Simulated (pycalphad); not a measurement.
**Effect of Li content in Mg-Al-Li**

Source of the numbers: pycalphad with the COST 507 light-alloy database (1999); pressure 1 atm. These are 1990s assessments: newer ones move some temperatures and phases. Amounts are mole fractions of atoms. Diffusion is slow at the low end, where real alloys seldom reach equilibrium.

One of these alloys has its liquidus at 641 °C, its solidus at 635 °C, and holds hcp 1.00, ALLI under 0.01 at 97 °C. Which?
A) Mg-0.22Al-22.45Li (at.%)
B) Mg-0.22Al-3.74Li (at.%)
C) Mg-0.22Al-14.97Li (at.%)
D) Mg-0.22Al-7.48Li (at.%)

B, Mg-0.22Al-3.74Li (at.%). The others: Mg-0.22Al-7.48Li (at.%), liquidus 633, solidus 624; Mg-0.22Al-14.97Li (at.%), liquidus 615, solidus 594; Mg-0.22Al-22.45Li (at.%), liquidus 591, solidus 586

Database names, with the compositions (at.%) that they take in these runs: ALLI: Li 50 Al 42-49 Mg 1-7.
